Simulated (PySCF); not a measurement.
Gas-phase reaction: 2 AlH(CH₃)₂ ⇌ Al₂H₆ + 4 H + 4 CH

Computed with PySCF and rigid-rotor harmonic-oscillator thermochemistry at 1 bar. † marks an energy on the PBE0/def2-TZVP geometry and frequencies; other levels use their own. Open shells (unrestricted): H (multiplicity 2), CH (multiplicity 2, electronic degeneracy 4); the rest are closed-shell singlets. Spin-orbit splitting is ignored; it lowers the true energy and changes the entropy of CH. Methyl groups turn as free rotors in AlH(CH₃)₂. AlH(CH₃)₂, Al₂H₆: computed as isolated molecules; such fragments, hydroxides, amides, oligomers or adducts are transient or little studied in the gas. The harmonic model lacks anharmonicity and excited electronic states, which grow with temperature; levels with a mode under 35 cm⁻¹ are left out. Warning, spin contamination: CH (BLYP/def2-TZVP†, M06-2X/def2-TZVP†, PBE/def2-SVP, PBE0/def2-QZVP†, PBE0/def2-SVP†).

ΔH° and ΔS° at 298 K: BLYP/def2-TZVP† 3280 kJ, 844 J/K; M06-2X/def2-TZVP† 3389 kJ, 844 J/K; PBE/def2-SVP 3461 kJ, 843 J/K; PBE0/def2-QZVP† 3403 kJ, 844 J/K; PBE0/def2-SVP† 3435 kJ, 844 J/K.

Problem. With the heat capacities included, give log10 K (1 bar) at 600, 800, 1000, 1400, 1600 K from BLYP/def2-TZVP†, M06-2X/def2-TZVP†, PBE/def2-SVP, PBE0/def2-QZVP†, PBE0/def2-SVP†.

Solution. 
| T (K) | BLYP/def2-TZVP† | M06-2X/def2-TZVP† | PBE/def2-SVP | PBE0/def2-QZVP† | PBE0/def2-SVP† |
|---|---|---|---|---|---|
| 600 | -240.5 | -250.0 | -256.3 | -251.2 | -254.0 |
| 800 | -168.5 | -175.6 | -180.4 | -176.5 | -178.6 |
| 1000 | -125.1 | -130.8 | -134.7 | -131.5 | -133.2 |
| 1400 | -75.4 | -79.5 | -82.3 | -80.0 | -81.2 |
| 1600 | -59.9 | -63.4 | -65.9 | -63.9 | -64.9 |
